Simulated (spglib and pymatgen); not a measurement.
# RbCrH4(C2O5)2 in C2/m

Space group C2/m (No. 12); a = 6.845 Å, b = 7.310 Å, c = 10.318 Å, α = γ = 90.00°, β = 91.74°

```tsv
atom	site	symmetry	x	y	z
Rb	2d	2/m	0.0000	0.5000	0.5000
Cr	2a	2/m	0.0000	0.0000	0.0000
H	8j	1	0.3443	0.1128	0.1017
C	8j	1	0.1278	0.1065	0.7528
O	4i	m	0.2843	0.0000	0.0623
O	8j	1	0.3168	0.3064	0.3413
O	8j	1	0.4314	0.3209	0.1385
```

### Question
Expand the sites to the full conventional cell.

### Answer
40 atoms, in fractional coordinates:

```tsv
atom	x	y	z
Rb	0.0000	0.5000	0.5000
Rb	0.5000	0.0000	0.5000
Cr	0.0000	0.0000	0.0000
Cr	0.5000	0.5000	0.0000
H	0.1557	0.3872	0.8983
H	0.1557	0.6128	0.8983
H	0.3443	0.1128	0.1017
H	0.3443	0.8872	0.1017
H	0.6557	0.1128	0.8983
H	0.6557	0.8872	0.8983
H	0.8443	0.3872	0.1017
H	0.8443	0.6128	0.1017
C	0.1278	0.1065	0.7528
C	0.1278	0.8935	0.7528
C	0.3722	0.3935	0.2472
C	0.3722	0.6065	0.2472
C	0.6278	0.3935	0.7528
C	0.6278	0.6065	0.7528
C	0.8722	0.1065	0.2472
C	0.8722	0.8935	0.2472
O	0.2157	0.5000	0.9377
O	0.2843	0.0000	0.0623
O	0.7157	0.0000	0.9377
O	0.7843	0.5000	0.0623
O	0.1832	0.1936	0.6587
O	0.1832	0.8064	0.6587
O	0.3168	0.3064	0.3413
O	0.3168	0.6936	0.3413
O	0.6832	0.3064	0.6587
O	0.6832	0.6936	0.6587
O	0.8168	0.1936	0.3413
O	0.8168	0.8064	0.3413
O	0.0686	0.1791	0.8615
O	0.0686	0.8209	0.8615
O	0.4314	0.3209	0.1385
O	0.4314	0.6791	0.1385
O	0.5686	0.3209	0.8615
O	0.5686	0.6791	0.8615
O	0.9314	0.1791	0.1385
O	0.9314	0.8209	0.1385
```

Structure: Materials Project mp-752822, relaxed with DFT. Analysis: spglib and pymatgen, 0.01 Å.
